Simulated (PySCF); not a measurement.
SMILES B[SiH2][SiH2]N (H8BNSi2), singlet, GFN2-xTB optimised geometry.

```
12

B      1.68    -1.17     0.00
Si    -0.25    -1.17     0.00
Si    -0.92     1.07     0.00
N      0.02     1.84     1.23
H      2.30    -1.12     1.00
H      2.30    -1.08    -1.00
H     -0.92    -1.84     1.13
H     -0.91    -1.78    -1.17
H     -2.30     1.35     0.42
H     -0.78     1.70    -1.33
H     -0.20     2.79     1.48
H      1.01     1.71     1.25
```

Density from PBE0/def2-TZVP (PySCF) at that geometry.

Minimum of the electron density along straight lines between bonded atoms, close to the bond critical point (lines longer than 1.1 times the sum of covalent radii, or with two minima, are not listed):

```tsv
bond	length / Å	ρ at the minimum / e bohr⁻³	∇²ρ there / e bohr⁻⁵	position (fraction from the first atom)
B1–Si2	1.934	0.120	0.02	0.61
Si2–Si3	2.331	0.093	-0.17	0.46
Si3–N4	1.728	0.130	0.57	0.40
B1–H5	1.173	0.191	-0.35	0.44
B1–H6	1.173	0.191	-0.35	0.44
Si2–H7	1.475	0.119	0.19	0.49
Si2–H8	1.477	0.119	0.19	0.49
Si3–H9	1.465	0.124	0.19	0.49
Si3–H10	1.478	0.122	0.17	0.49
N4–H11	1.007	0.337	-1.66	0.74
N4–H12	1.007	0.338	-1.65	0.74
```
